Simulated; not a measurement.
Trial structure: [Ge(Me)3Cl]+ (intended: bonds 1 Cl–Ge, 3 C–Ge, 9 C–H), torsions set: C1-Ge2-C3-H9 = 0 deg, C1-Ge2-C4-H12 = 120 deg.

```xyz
14

C     -0.6374     1.7312    -0.5068
Ge     0.0709     0.0986     0.3894
C      1.8163    -0.4763    -0.3819
C     -1.2672    -1.3795     0.4220
Cl     0.4519     0.6342     2.4195
H     -0.8840     1.5197    -1.5429
H     -1.5322     2.0860    -0.0041
H      0.1039     2.5258    -0.4851
H      2.1163     0.1960    -1.1808
H      2.5905    -0.4737     0.3796
H      1.7392    -1.4795    -0.7914
H     -0.8836    -2.2501    -0.1018
H     -2.1894    -1.0673    -0.0597
H     -1.4955    -1.6653     1.4444
```
Charge +1, spin multiplicity 2.

**Question.** Describe the outcome of relaxing it with PBE0/def2-TZVP, unrestricted.

**Answer.** After 33 energy evaluations the energy has fallen by 0.64 eV and the intended bonds are there. The end point (Cs): minimum. The set torsions now read -64, -177°.

Final geometry:
```xyz
14

C     -0.5871     1.7899    -0.2554
Ge     0.1926    -0.2328     0.4745
C      1.8080    -0.4009    -0.5601
C     -1.3799    -1.3271     0.2804
Cl     0.5432     0.3663     2.4648
H     -0.7742     1.4849    -1.2828
H     -1.4447     1.9152     0.3985
H      0.2809     2.4131    -0.0635
H      1.5743    -0.4611    -1.6233
H      2.4789     0.4328    -0.3569
H      2.2872    -1.3321    -0.2404
H     -1.1196    -2.3178     0.6668
H     -1.6580    -1.4100    -0.7705
H     -2.2019    -0.9208     0.8683
```

At the end point <S²> = 0.76. Bonds are judged by distance (1.2 times the sum of covalent radii, 1.32 for bridging hydrogen, 1.5 where pieces are held stiffly; atoms across a flat four-ring of two O, N, S or halogen bridges, and doubly bridged s-block atoms, are not joined).
